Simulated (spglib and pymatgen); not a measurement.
```
CELL_PARAMETERS angstrom
      3.97783     0.00000     0.00000
      0.00000     3.97783     0.00000
      0.00000     0.00000     7.52379
ATOMIC_POSITIONS crystal
  Nd 0.00000 0.50000 0.32557
  Nd 0.50000 0.00000 0.67443
  Mn 0.00000 0.00000 0.00000
  Mn 0.50000 0.50000 0.00000
  Si 0.00000 0.50000 0.81631
  Si 0.50000 0.00000 0.18369
```

Give the reciprocal lattice vectors (with 2π) and the volume of the Brillouin zone.

rows in 1/Å:
```
1.5796  0.0000  0.0000
0.0000  1.5796  0.0000
0.0000  0.0000  0.8351
```

Zone volume 2.084 Å⁻³.

Reduce the Γ-centred 6×6×4 Monkhorst–Pack mesh by symmetry and time reversal: how many points are left?

30 of 144.

Coordinates from mp-22256 of the Materials Project (computed, not measured). Worked out with spglib and pymatgen to 0.01 Å.
